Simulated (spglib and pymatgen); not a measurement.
```cif
data_H36Mg3O27Se3
_chemical_formula_sum 'Mg3 H36 Se3 O27'
_space_group_name_H-M_alt 'R3 :H'
_space_group_IT_number 146
_space_group_name_Hall 'R 3'
_cell_length_a 8.97659
_cell_length_b 8.97659
_cell_length_c 9.06373
_cell_angle_alpha 90.000
_cell_angle_beta 90.000
_cell_angle_gamma 120.000
loop_
_atom_site_label
_atom_site_type_symbol
_atom_site_symmetry_multiplicity
_atom_site_Wyckoff_symbol
_atom_site_fract_x
_atom_site_fract_y
_atom_site_fract_z
_atom_site_occupancy
Mg1 Mg 3 a 0.00000 0.00000 0.99400 1
H1 H 9 b 0.29913 0.19107 0.15187 1
H2 H 9 b 0.19943 0.29847 0.16157 1
H3 H 9 b 0.50757 0.15003 0.07543 1
H4 H 9 b 0.41063 0.02067 0.20687 1
Se1 Se 3 a 0.00000 0.00000 0.47660 1
O1 O 9 b 0.19340 0.05430 0.56280 1
O2 O 9 b 0.19443 0.19287 0.12027 1
O3 O 9 b 0.47453 0.14677 0.18277 1
```

Compute the powder pattern for neutron radiation (λ = 1.5401 Å).

Simulated powder pattern, neutron, λ = 1.5401 Å (kinematic, ideal powder, no thermal factors, coherent scattering alone; the 30 strongest lines at most, above 1 %, up to 2θ = 90°):

| 2θ (°) | I/Imax (%) | hkl |
|---|---|---|
| 19.76 | 89 | (1 1 -2 0) |
| 22.69 | 67 | (0 1 -1 2) |
| 30.26 | 18 | (2 0 -2 2) |
| 35.79 | 24 | (2 -1 -1 3)+(1 1 -2 3) |
| 43.08 | 44 | (4 -3 -1 1)+(1 3 -4 1) |
| 46.10 | 28 | (0 3 -3 3)+(3 0 -3 3) |
| 46.60 | 69 | (4 -1 -3 2)+(3 1 -4 2) |
| 50.61 | 100 | (2 2 -4 3)+(4 -2 -2 3) |
| 50.83 | 65 | (3 -1 -2 4)+(2 1 -3 4) |
| 53.99 | 50 | (4 1 -5 0)+(1 4 -5 0) |
| 55.29 | 18 | (5 -3 -2 2)+(2 3 -5 2) |
| 59.08 | 39 | (4 -3 -1 4)+(1 3 -4 4) |
| 59.89 | 22 | (1 2 -3 5)+(3 -2 -1 5) |
| 62.74 | 39 | (5 -1 -4 3)+(5 -4 -1 3) |
| 65.08 | 16 | (2 -1 -1 6)+(1 1 -2 6) |
| 66.66 | 25 | (5 -2 -3 4)+(3 2 -5 4) |
| 72.93 | 18 | (6 0 -6 0) |
| 73.83 | 19 | (0 5 -5 4) |
| 74.96 | 33 | (4 3 -7 1)+(7 -3 -4 1) |
| 75.83 | 30 | (2 2 -4 6)+(4 -2 -2 6) |
| 77.52 | 59 | (7 -4 -3 2)+(3 4 -7 2) |
| 80.58 | 20 | (0 6 -6 3)+(6 0 -6 3) |
| 80.75 | 22 | (5 1 -6 4)+(6 -1 -5 4) |
| 81.07 | 16 | (2 1 -3 7)+(3 -1 -2 7) |
| 81.85 | 17 | (7 -6 -1 1)+(1 6 -7 1) |
| 83.99 | 34 | (7 -2 -5 3)+(2 5 -7 3) |
| 84.35 | 27 | (6 1 -7 2)+(7 -1 -6 2) |
| 86.09 | 27 | (5 -1 -4 6)+(1 4 -5 6) |
| 87.54 | 20 | (4 3 -7 4)+(7 -3 -4 4) |
| 87.85 | 15 | (1 3 -4 7)+(4 -3 -1 7) |

Structure: Materials Project mp-504894, relaxed with DFT. (spglib and pymatgen; tolerance 0.01 Å.)
